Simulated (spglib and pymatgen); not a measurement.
# MnV2O6: a form to analyse

Data:

```
CELL_PARAMETERS angstrom
      5.05855    -1.80019     0.00000
      5.05855     1.80019     0.00000
     -1.24460     0.00000     6.98255
ATOMIC_POSITIONS crystal
  Mn 0.00000 0.00000 0.50000
  V  0.75071 0.75071 0.81573
  V  0.24929 0.24929 0.18427
  O  0.61832 0.61832 0.62726
  O  0.38168 0.38168 0.37274
  O  0.89389 0.89389 0.72976
  O  0.10611 0.10611 0.27024
  O  0.76680 0.76680 0.10700
  O  0.23320 0.23320 0.89300
```

Q: What is the symmetry of this crystal? Give space group, standard cell and sites.

A: Monoclinic, point group 2/m, Pearson symbol mS18; the primitive cell holds 9 atoms. Sites, in one of the equivalent choices of origin:

Space group C2/m (No. 12); a = 10.1171 Å, b = 3.6004 Å, c = 7.0926 Å, α = γ = 90.00°, β = 100.11°

```
atom  site  symmetry       x       y       z
----  ----  --------  ------  ------  ------
Mn      2c       2/m  0.5000  0.5000  0.5000
V       4i         m  0.2493  0.0000  0.1843
O       4i         m  0.3817  0.0000  0.3727
O       4i         m  0.1061  0.0000  0.2702
O       4i         m  0.2668  0.5000  0.1070
```

The structure is the DFT-relaxed one (GGA, GGA+U or r2SCAN) of Materials Project entry mp-2490654. Analysis: spglib and pymatgen, 0.01 Å.
